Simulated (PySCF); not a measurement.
Gas-phase reaction: 3 GeF4 + N ⇌ 3 GeF3 + NF3

Computed with PySCF and rigid-rotor harmonic-oscillator thermochemistry at 1 bar. † marks an energy on the PBE0/def2-TZVP geometry and frequencies; other levels use their own. MP2 and CCSD(T) freeze the core. 6-31G* has spherical d functions here. Open shells (unrestricted): N (multiplicity 4), GeF3 (multiplicity 2); the rest are closed-shell singlets. B3LYP is the form with VWN-RPA correlation. Ge: all electrons, no relativistic terms. GeF3: computed as isolated molecules; such fragments, hydroxides, amides, oligomers or adducts are transient or little studied in the gas. MP2 isn't extrapolated to the basis-set limit; its ΔH°(298 K) is 857.7 kJ in def2-SVP and 839.9 kJ in def2-TZVPP. CCSD(T) isn't extrapolated to the basis-set limit; its ΔH°(298 K) is 827.3 kJ in def2-SVP and 822.1 kJ in def2-TZVPP. The harmonic model lacks anharmonicity and excited electronic states, which grow with temperature; levels with a mode under 35 cm⁻¹ are left out.

```tsv
level	ΔE electronic, kJ	ΔH°(298 K), kJ	ΔS°(298 K), J/K	ΔG°(1200 K), kJ
B3LYP/6-31G*	633	632	99	524
B3LYP/def2-TZVP†	660	659	96	555
BLYP/def2-TZVP†	560	560	96	456
CCSD(T)/def2-SVP†	828	827	96	724
CCSD(T)/def2-TZVPP†	823	822	96	718
HF/def2-TZVP†	1016	1016	96	912
MP2/def2-SVP†	859	858	96	754
PBE0/def2-QZVP†	675	674	96	570
PBE0/def2-TZVP	671	670	96	566
ωB97M-V/def2-TZVP†	703	703	96	599
ωB97X-V/def2-TZVP†	717	717	96	613
```
ΔH° is lowest at BLYP/def2-TZVP† and highest at HF/def2-TZVP†. No reference value is set beside these.
